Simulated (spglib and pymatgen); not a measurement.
# Zr2Ni12P7: one structure

```cif
data_Ni12P7Zr2
_chemical_formula_sum 'Zr2 Ni12 P7'
_space_group_name_H-M_alt 'P-6'
_space_group_IT_number 174
_space_group_name_Hall 'P -6'
_cell_length_a 8.93425
_cell_length_b 8.93425
_cell_length_c 3.56732
_cell_angle_alpha 90.000
_cell_angle_beta 90.000
_cell_angle_gamma 120.000
loop_
_atom_site_label
_atom_site_type_symbol
_atom_site_symmetry_multiplicity
_atom_site_Wyckoff_symbol
_atom_site_fract_x
_atom_site_fract_y
_atom_site_fract_z
_atom_site_occupancy
Zr1 Zr 1 e 0.66667 0.33333 0.00000 1
Zr2 Zr 1 b 0.00000 0.00000 0.50000 1
Ni1 Ni 3 j 0.27137 0.23333 0.00000 1
Ni2 Ni 3 k 0.24147 0.44743 0.50000 1
Ni3 Ni 3 j 0.05707 0.51003 0.00000 1
Ni4 Ni 3 k 0.38167 0.10193 0.50000 1
P1 P 1 c 0.33333 0.66667 0.00000 1
P2 P 3 j 0.03897 0.25423 0.00000 1
P3 P 3 k 0.62467 0.07663 0.50000 1
```

### Question
List the strongest reflections for Fe Kα radiation (λ = 1.93735 Å).

### Answer
Simulated powder pattern, Fe Kα, λ = 1.93735 Å (kinematic, ideal powder, no thermal factors, no anomalous dispersion; the 30 strongest lines at most, above 1 %, up to 2θ = 90°):

| 2θ (°) | I/Imax (%) | hkl |
|---|---|---|
| 34.80 | 1.9 | (1 0 -1 1) |
| 38.69 | 7.1 | (2 1 -3 0)+(1 2 -3 0) |
| 40.67 | 2.9 | (1 1 -2 1) |
| 44.12 | 3.9 | (3 0 -3 0) |
| 50.72 | 100 | (2 1 -3 1)+(1 2 -3 1) |
| 51.40 | 5.7 | (2 2 -4 0) |
| 53.67 | 7.2 | (1 3 -4 0)+(3 1 -4 0) |
| 55.22 | 9.0 | (3 0 -3 1) |
| 60.10 | 9.2 | (4 0 -4 0) |
| 61.55 | 3.2 | (2 2 -4 1) |
| 63.58 | 14 | (1 3 -4 1)+(3 1 -4 1) |
| 65.79 | 19 | (0002) |
| 66.15 | 7.9 | (3 2 -5 0)+(2 3 -5 0) |
| 69.45 | 2.2 | (4 0 -4 1) |
| 70.02 | 17 | (1 4 -5 0)+(4 1 -5 0) |
| 75.11 | 6.3 | (3 2 -5 1)+(2 3 -5 1) |
| 79.01 | 2.0 | (2 1 -3 2)+(1 2 -3 2) |
| 81.16 | 1.8 | (3 3 -6 0) |
| 82.65 | 1.4 | (3 0 -3 2) |
| 86.05 | 3.1 | (5 0 -5 1) |
| 88.05 | 2.7 | (2 2 -4 2) |
| 88.38 | 1.3 | (5 1 -6 0)+(1 5 -6 0) |
| 89.85 | 3.6 | (1 3 -4 2)+(3 1 -4 2) |

Coordinates from mp-18648 of the Materials Project (computed, not measured). Analysis: spglib and pymatgen, 0.01 Å.
